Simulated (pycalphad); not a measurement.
Effect of Y content in Cu-Y

CALPHAD calculation (pycalphad, COST 507 light-alloy database (1999)), 1 atm. These are 1990s assessments: newer ones move some temperatures and phases. Phase fractions are per mole of atoms. Kinetics are ignored, which matters at the lower temperatures.

Q: One of these alloys has its liquidus at 1400 °C, its solidus at 797 °C, and holds HCP_A3 0.81, CUY 0.19 at 327 °C. Which?
(A) Cu-92.87Y (wt.%)
(B) Cu-53.52Y (wt.%)
(C) Cu-28.98Y (wt.%)

A: A, Cu-92.87Y (wt.%). The others: Cu-28.98Y (wt.%), liquidus 963, solidus 875; Cu-53.52Y (wt.%), liquidus 925, solidus 840

Database names, with the compositions (at.%) that they take in these runs: CUY: Cu 50 Y 50. HCP_A3 is hcp.
